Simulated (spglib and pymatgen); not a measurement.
Total pair distribution g(r) of the ideal crystal, all pairs weighted alike, broadened by a Gaussian of σ = 0.08 Å:

```
r (Å) | g(r)
      2.1 |  0.00
      2.2 |  0.03
      2.3 | #### 0.85
      2.4 | ######################## 4.54
      2.5 | ########################### 5.10
      2.6 | ###### 1.21
      2.7 |  0.06
      2.8 |  0.00
      2.9 |  0.00
      3.0 |  0.00
      3.1 |  0.00
      3.2 |  0.01
      3.3 | ### 0.48
      3.4 | ################### 3.61
      3.5 | ############################## 5.67
      3.6 | ########## 1.87
      3.7 | # 0.13
      3.8 |  0.00
      3.9 |  0.00
      4.0 |  0.01
      4.1 | ## 0.33
      4.2 | ########## 1.92
      4.3 | ############ 2.34
      4.4 | ### 0.60
      4.5 |  0.03
      4.6 |  0.00
      4.7 |  0.03
      4.8 | ## 0.45
      4.9 | ####### 1.41
      5.0 | ##### 0.92
      5.1 | # 0.13
      5.2 |  0.01
      5.3 | # 0.18
      5.4 | ########### 2.00
      5.5 | ######################### 4.69
      5.6 | ############ 2.30
      5.7 | # 0.24
      5.8 |  0.07
      5.9 | ###### 1.04
      6.0 | ################### 3.64
```

Problem. Which structure gives this pair distribution?
A) TbTe, Fm-3m (No. 225), a = b = c = 6.1658 Å, α = β = γ = 90.00°
B) TbSe, Fm-3m (No. 225), a = b = c = 5.7673 Å, α = β = γ = 90.00°
C) TbN, Fm-3m (No. 225), a = b = c = 4.9253 Å, α = β = γ = 90.00°
D) TbS, Fm-3m (No. 225), a = b = c = 5.5369 Å, α = β = γ = 90.00°

Solution. C, TbN, Fm-3m (No. 225), a = b = c = 4.9253 Å, α = β = γ = 90.00°

Other candidates: TbS, DFT-relaxed, Materials Project mp-1610; TbSe, DFT-relaxed, Materials Project mp-1561; TbTe, DFT-relaxed, Materials Project mp-1176.

Structure: Materials Project mp-2117, relaxed with DFT. Worked out with spglib and pymatgen to 0.01 Å.
